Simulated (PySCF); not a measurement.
Gas-phase reaction: 4 I2 + 2 SiCl3 → 2 SiI4 + 3 Cl2

Method: PySCF energies (xtb for GFN2) plus ideal-gas RRHO corrections (1 bar). † marks an energy on the PBE0/def2-TZVP geometry and frequencies; other levels use their own. MP2 freezes the core. Open shells (unrestricted): SiCl3 (multiplicity 2); the rest are closed-shell singlets. GFN2 has no spin-polarisation term. B3LYP is the form with VWN-RPA correlation. I: scalar-relativistic def2 core potential, no spin-orbit coupling. MP2 isn't extrapolated to the basis-set limit.

```json
[
 {"level": "B3LYP/def2-TZVP†", "ΔH°(298 K), kJ": "210"},
 {"level": "BLYP/def2-TZVP†", "ΔH°(298 K), kJ": "___"},
 {"level": "GFN2-xTB", "ΔH°(298 K), kJ": "51"},
 {"level": "HF/def2-TZVP†", "ΔH°(298 K), kJ": "310"},
 {"level": "M06-2X/def2-TZVP†", "ΔH°(298 K), kJ": "151"},
 {"level": "MP2/def2-SVP†", "ΔH°(298 K), kJ": "157"},
 {"level": "MP2/def2-TZVPP†", "ΔH°(298 K), kJ": "69"},
 {"level": "PBE/def2-SVP", "ΔH°(298 K), kJ": "168"},
 {"level": "PBE0/def2-QZVP†", "ΔH°(298 K), kJ": "___"},
 {"level": "PBE0/def2-SVP†", "ΔH°(298 K), kJ": "___"},
 {"level": "LDA/def2-TZVP†", "ΔH°(298 K), kJ": "___"}
]
```

Task: Some entries are withheld; supply them.

Result: 
- BLYP/def2-TZVP†, ΔH°(298 K), kJ: 219
- PBE0/def2-QZVP†, ΔH°(298 K), kJ: 159
- PBE0/def2-SVP†, ΔH°(298 K), kJ: 177
- LDA/def2-TZVP†, ΔH°(298 K), kJ: 79
